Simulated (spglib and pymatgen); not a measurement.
Space group Pnma (No. 62); a = 6.865 Å, b = 3.967 Å, c = 7.688 Å, α = 90.00°, β = 90.00°, γ = 90.00°

| atom | site | symmetry | x | y | z |
|---|---|---|---|---|---|
| Er | 4c | .m. | 0.0318 | 0.2500 | 0.1880 |
| P | 4c | .m. | 0.2478 | 0.2500 | 0.8768 |
| Pd | 4c | .m. | 0.1488 | 0.2500 | 0.5616 |

In the conventional cell, repeated periodically, the P atom at (0.2478, 0.2500, 0.8768) of the first cell is removed; no atom relaxes.

Task: Which space group has the crystal after this change?

Result: Monoclinic, point group m (order 2, from 8), Pearson symbol mP11. Sites in one of the equivalent settings:

Space group Pm (No. 6); a = 6.865 Å, b = 3.967 Å, c = 7.688 Å, α = 90.00°, β = 90.00°, γ = 90.00°

```csv
atom,site,symmetry,x,y,z
Er,1a,m,0.0318,0.0000,0.1880
Er,1b,m,0.9682,0.5000,0.8119
Er,1b,m,0.4682,0.5000,0.6880
Er,1a,m,0.5318,0.0000,0.3120
P,1a,m,0.7478,0.0000,0.6232
P,1b,m,0.2522,0.5000,0.3768
P,1b,m,0.7522,0.5000,0.1232
Pd,1b,m,0.3512,0.5000,0.0616
Pd,1a,m,0.6488,0.0000,0.9384
Pd,1a,m,0.1488,0.0000,0.5616
Pd,1b,m,0.8512,0.5000,0.4384
```

The structure is the DFT-relaxed one (GGA, GGA+U or r2SCAN) of Materials Project entry mp-8919. Analysis: spglib and pymatgen, 0.01 Å.
